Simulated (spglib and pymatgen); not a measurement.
**KCdF₃ in Pnma**

Space group Pnma (No. 62); a = 6.1811 Å, b = 8.6414 Å, c = 6.0821 Å, α = 90.00°, β = 90.00°, γ = 90.00°

| atom | site | symmetry | x | y | z |
|---|---|---|---|---|---|
| K | 4c | .m. | 0.0435 | 0.2500 | 0.9900 |
| Cd | 4b | -1 | 0.0000 | 0.0000 | 0.5000 |
| F | 8d | 1 | 0.2071 | 0.5428 | 0.2054 |
| F | 4c | .m. | 0.4732 | 0.2500 | 0.0816 |

Q: List all atoms of the conventional cell.

A: 20 atoms, in fractional coordinates:

| atom | x | y | z |
|---|---|---|---|
| K | 0.0435 | 0.2500 | 0.9900 |
| K | 0.4565 | 0.7500 | 0.4900 |
| K | 0.5435 | 0.2500 | 0.5100 |
| K | 0.9565 | 0.7500 | 0.0100 |
| Cd | 0.0000 | 0.0000 | 0.5000 |
| Cd | 0.0000 | 0.5000 | 0.5000 |
| Cd | 0.5000 | 0.0000 | 0.0000 |
| Cd | 0.5000 | 0.5000 | 0.0000 |
| F | 0.2071 | 0.5428 | 0.2054 |
| F | 0.2071 | 0.9572 | 0.2054 |
| F | 0.2929 | 0.0428 | 0.7054 |
| F | 0.2929 | 0.4572 | 0.7054 |
| F | 0.7071 | 0.5428 | 0.2946 |
| F | 0.7071 | 0.9572 | 0.2946 |
| F | 0.7929 | 0.0428 | 0.7946 |
| F | 0.7929 | 0.4572 | 0.7946 |
| F | 0.0268 | 0.7500 | 0.5816 |
| F | 0.4732 | 0.2500 | 0.0816 |
| F | 0.5268 | 0.7500 | 0.9184 |
| F | 0.9732 | 0.2500 | 0.4184 |

Structure: Materials Project mp-9628, relaxed with DFT. Analysis: spglib and pymatgen, 0.01 Å.
